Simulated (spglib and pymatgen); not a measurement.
Film: Li3Al2, R-3m, hexagonal axes (No. 166), a = b = 4.4339 Å, c = 14.1191 Å, α = β = 90.00°, γ = 120.00°.

Substrate: TiO2, P4₂/mnm (No. 136), a = b = 4.5998 Å, c = 2.9592 Å, α = β = γ = 90.00°; face (100).

Problem. How well do low-index faces of Li3Al2 match TiO2 (100)? Give a small common cell within about 3 % in length and 1 % in angle.

Solution. One answer among several that fit: lattice matching after Zur and McGill, cells up to 250 Å², about 3 % in length and 1 % in angle, strain as put on the film; geometry alone, chemistry at the interface ignored.

```csv
film face,film meshes,substrate meshes,area (Å²),side 1 (Å),side 2 (Å),angle (°),strain 1 (%),strain 2 (%)
(001),12,15,204.2,8.88,23.00,90.0,+0.1,-0.2
(100),2,9,122.5,8.88,13.80,90.0,+0.1,-2.3
(110),4,11,149.7,5.47,27.40,87.5,+2.1,+1.4
(012),4,7,95.3,5.47,17.42,89.1,+2.1,-1.8
```

TiO2: The structure is the DFT-relaxed one (GGA, GGA+U or r2SCAN) of Materials Project entry mp-2657.

Coordinates from mp-16506 of the Materials Project (computed, not measured). Analysis: spglib and pymatgen, 0.01 Å.
